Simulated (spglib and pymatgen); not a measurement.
Space group I4/mmm (No. 139); a = b = 3.9241 Å, c = 12.5204 Å, α = β = γ = 90.00°

| atom | site | symmetry | x | y | z |
|---|---|---|---|---|---|
| La | 4e | 4mm | 0.0000 | 0.0000 | 0.3635 |
| Ni | 2a | 4/mmm | 0.0000 | 0.0000 | 0.0000 |
| O | 4e | 4mm | 0.0000 | 0.0000 | 0.1790 |
| O | 4c | mmm. | 0.0000 | 0.5000 | 0.0000 |

Question: Generate every atomic position in the conventional cell.

Answer: 14 atoms, in fractional coordinates:

```csv
atom,x,y,z
La,0.0000,0.0000,0.3635
La,0.0000,0.0000,0.6365
La,0.5000,0.5000,0.1365
La,0.5000,0.5000,0.8635
Ni,0.0000,0.0000,0.0000
Ni,0.5000,0.5000,0.5000
O,0.0000,0.0000,0.1790
O,0.0000,0.0000,0.8210
O,0.5000,0.5000,0.3210
O,0.5000,0.5000,0.6790
O,0.0000,0.5000,0.0000
O,0.0000,0.5000,0.5000
O,0.5000,0.0000,0.0000
O,0.5000,0.0000,0.5000
```

Structure: Materials Project mp-21326, relaxed with DFT. Worked out with spglib and pymatgen to 0.01 Å.
